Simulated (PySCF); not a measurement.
Gas-phase reaction: 5 GeO + SO3 ⇌ GeS + 4 GeO2

Method: PySCF energies plus ideal-gas RRHO corrections (1 bar). † marks an energy on the PBE0/def2-TZVP geometry and frequencies; other levels use their own. MP2 freezes the core. 6-31G* has spherical d functions here. All species are closed-shell singlets. B3LYP is the form with VWN-RPA correlation. Ge: all electrons, no relativistic terms. GeO2: computed as isolated molecules; such fragments, hydroxides, amides, oligomers or adducts are transient or little studied in the gas. MP2 isn't extrapolated to the basis-set limit.

B3LYP/6-31G* gives ΔH°(298 K) = 317 kJ.

Question: What do MP2/def2-TZVPP†, B3LYP/def2-TZVP†, ωB97M-V/def2-TZVP† give?

Answer: MP2/def2-TZVPP†: 254 kJ; B3LYP/def2-TZVP†: 336 kJ; ωB97M-V/def2-TZVP†: 368 kJ. For scale, ΔH°(298 K) is 317 kJ at this level, 368 kJ at ωB97M-V/def2-TZVP†, and runs from 181 to 431 kJ over the 20 levels computed († marks an energy on the PBE0/def2-TZVP geometry).
